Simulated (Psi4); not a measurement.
Intermolecular potential of HBr ··· F2 (SMILES Br and FF). Monomers: optimised at B3LYP-D3(BJ) (def2-TZVP), held rigid. Orientation: lowest of the rigid-body minima from ten starts at GFN2-xTB. The monomers approach along the line of their centres of mass (distance R); nothing else relaxes.

Computed with SAPT0/jun-cc-pVDZ, frozen core (Psi4).

Components in kJ/mol:

```
R / Å  electrostatics  exchange  induction  dispersion  total
-----  --------------  --------  ---------  ----------  -----
3.44            -5.31     19.17      -1.80       -4.11   7.94
3.61            -2.55     10.56      -1.01       -2.95   4.05
3.82            -0.89      5.05      -0.50       -2.00   1.66
4.03            -0.18      2.42      -0.26       -1.38   0.60
4.24             0.10      1.16      -0.14       -0.97   0.15
4.45             0.19      0.56      -0.08       -0.69  -0.03
4.70             0.20      0.23      -0.05       -0.47  -0.09
5.05             0.17      0.07      -0.03       -0.29  -0.07
5.52             0.12      0.01      -0.01       -0.16  -0.04
6.26             0.07      0.00      -0.01       -0.07   0.00
7.21             0.04      0.00       0.00       -0.03   0.01
8.51             0.02      0.00       0.00       -0.01   0.01
```
